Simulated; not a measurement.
Mean bond length (Å) of eight silicon and germanium compounds: PBE-D3(BJ) beside PBE0-D3(BJ), computed with an electronic-structure code for isolated molecules in the bases named; differences from unrounded values. The eight are the first of their class met in an unordered collection, after screening for sound electronic states; none was chosen by its value. Each level has its own optimised geometry.

| molecule | basis | PBE0-D3(BJ) | PBE-D3(BJ) | difference |
|---|---|---|---|---|
| F₂H₄O₃Si₂, SMILES O[Si]([SiH](F)F)(O)O | def2-SVP | 1.491 | 1.506 | 0.015 |
| F3GeHO, SMILES [OH][Ge]([F])([F])[F] | def2-SVP | 1.563 | 1.583 | 0.021 |
| C3H6N2Si, SMILES CC1=NC=N[SiH2]1 | def2-SVP | 1.380 | 1.391 | 0.011 |
| CH7Cl2NSi2, SMILES CN[Si@H](Cl)[SiH2]Cl | def2-SVP | 1.539 | 1.551 | 0.011 |
| Si(H)3(NHiPr) (C3H11NSi), SMILES CC(C)N[SiH3] | def2-SVP | 1.297 | 1.307 | 0.010 |
| Si(H)2(Me)(NCO) (C₂H₅NOSi), SMILES C[SiH2]N=C=O | def2-SVP | 1.361 | 1.371 | 0.010 |
| C3H7FOSi, SMILES [SiH2](C)[C@@H](F)C=O | def2-SVP | 1.366 | 1.377 | 0.011 |
| CH₈O₃Si₂, SMILES CO[Si@@H](O)[SiH2]O | def2-SVP | 1.423 | 1.436 | 0.013 |

PBE-D3(BJ) lies below PBE0-D3(BJ) in 0 and above it in 8 of the eight; the mean signed difference is 0.013 and the largest 0.021 Å.
